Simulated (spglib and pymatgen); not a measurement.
Space group R3m, hexagonal axes (No. 160); a = b = 25.283 Å, c = 4.602 Å, α = β = 90.00°, γ = 120.00°

```json
[
 {"atom": "Sb", "site": "3a", "symmetry": "3m", "x": "0.0000", "y": "0.0000", "z": "0.3066"},
 {"atom": "S", "site": "9b", "symmetry": ".m", "x": "0.5325", "y": "0.0651", "z": "0.0618"},
 {"atom": "S", "site": "18c", "symmetry": "1", "x": "0.4508", "y": "0.0327", "z": "0.2732"},
 {"atom": "S", "site": "18c", "symmetry": "1", "x": "0.0416", "y": "0.4272", "z": "0.0512"},
 {"atom": "S", "site": "18c", "symmetry": "1", "x": "0.0408", "y": "0.2140", "z": "0.5828"},
 {"atom": "S", "site": "9b", "symmetry": ".m", "x": "0.0921", "y": "0.1842", "z": "0.3664"},
 {"atom": "I", "site": "9b", "symmetry": ".m", "x": "0.1095", "y": "0.0547", "z": "0.0044"}
]
```

Q: Do the factor-group analysis of the Γ-point phonons.

A: Point group 3m, 28 atoms in the primitive cell, 84 modes. Γ = 16A1 + 12A2 + 28E. Acoustic: A1 + E. IR active: 15A1 + 27E. Raman active: 15A1 + 27E. Silent: 12A2. (Labels as in phonopy's character tables, standard setting.)

Structure: Materials Project mp-540656, relaxed with DFT. Worked out with spglib and pymatgen to 0.01 Å.
